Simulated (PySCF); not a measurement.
Gas-phase reaction: CH2NH + 6 CH3 ⇌ CH3NH2 + 2 C3H8

Method: PySCF energies plus ideal-gas RRHO corrections (1 bar). † marks an energy on the PBE0/def2-TZVP geometry and frequencies. MP2 and CCSD(T) freeze the core. Open shells (unrestricted): CH3 (multiplicity 2); the rest are closed-shell singlets. CH2NH: computed as isolated molecules; such fragments, hydroxides, amides, oligomers or adducts are transient or little studied in the gas. MP2 isn't extrapolated to the basis-set limit. CCSD(T) isn't extrapolated to the basis-set limit.

ωB97X-V/def2-TZVP† gives ΔH°(298 K) = -1226 kJ.

Question: What do r2SCAN/def2-TZVP†, MP2/def2-TZVPP†, CCSD(T)/def2-SVP† give?

Answer: r2SCAN/def2-TZVP†: -1097 kJ; MP2/def2-TZVPP†: -1230 kJ; CCSD(T)/def2-SVP†: -1178 kJ. For scale, ΔH°(298 K) is -1226 kJ at this level, -1212 kJ at ωB97M-V/def2-TZVP†, and runs from -1665 to -773 kJ over the 20 levels computed.
